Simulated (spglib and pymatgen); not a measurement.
Simulated powder pattern, Fe Kα, λ = 1.93735 Å (kinematic, ideal powder, no thermal factors, no anomalous dispersion; the 14 strongest lines at most, above 1 %, up to 2θ = 90°):

```json
[
 {"2θ (°)": "26.70", "I/Imax (%)": "9.5"},
 {"2θ (°)": "30.47", "I/Imax (%)": "11"},
 {"2θ (°)": "34.48", "I/Imax (%)": "41"},
 {"2θ (°)": "39.69", "I/Imax (%)": "100"},
 {"2θ (°)": "46.67", "I/Imax (%)": "45"},
 {"2θ (°)": "52.55", "I/Imax (%)": "35"},
 {"2θ (°)": "61.38", "I/Imax (%)": "20"},
 {"2θ (°)": "61.97", "I/Imax (%)": "6.6"},
 {"2θ (°)": "64.38", "I/Imax (%)": "14"},
 {"2θ (°)": "72.89", "I/Imax (%)": "25"},
 {"2θ (°)": "77.52", "I/Imax (%)": "12"},
 {"2θ (°)": "78.31", "I/Imax (%)": "4.1"},
 {"2θ (°)": "85.01", "I/Imax (%)": "17"},
 {"2θ (°)": "87.68", "I/Imax (%)": "3.4"}
]
```

Q: To which candidate does the pattern belong?
(A) LaAlGe, I4₁md (No. 109), a = b = 4.3763 Å, c = 14.7432 Å, α = β = γ = 90.00°
(B) LaNiGe3, I4mm (No. 107), a = b = 4.4021 Å, c = 9.6821 Å, α = β = γ = 90.00°
(C) La2GeI2, P-3m1 (No. 164), a = b = 4.5045 Å, c = 11.8103 Å, α = β = 90.00°, γ = 120.00°
(D) La3AlC, Pm-3m (No. 221), a = b = c = 5.2051 Å, α = β = γ = 90.00°

A: A, LaAlGe, I4₁md (No. 109), a = b = 4.3763 Å, c = 14.7432 Å, α = β = γ = 90.00°

Other candidates: La2GeI2, DFT-relaxed, Materials Project mp-570597; La3AlC, DFT-relaxed, Materials Project mp-10600; LaNiGe3, DFT-relaxed, Materials Project mp-1207245.

Coordinates from mp-11511 of the Materials Project (computed, not measured). By spglib and pymatgen, symprec 0.01 Å.
